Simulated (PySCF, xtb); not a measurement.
Si(Br)(OH)3 (BrH3O3Si), SMILES O[Si](O)(O)Br.

GFN2-xTB run with xtb at its own geometry gives an orbital gap of 7.94 eV and a dipole moment of 4.66 D.

Geometry optimised at PBE-D3(BJ)/def2-SVP. The values are those of a single conformer.

Question: What does B3LYP/def2-TZVP (PySCF) give? (An estimate is asked for; the answer gives what the named calculation found.)

Answer: gap 8.04 eV (levels -8.35 and -0.32 eV), dipole 0.87 D.
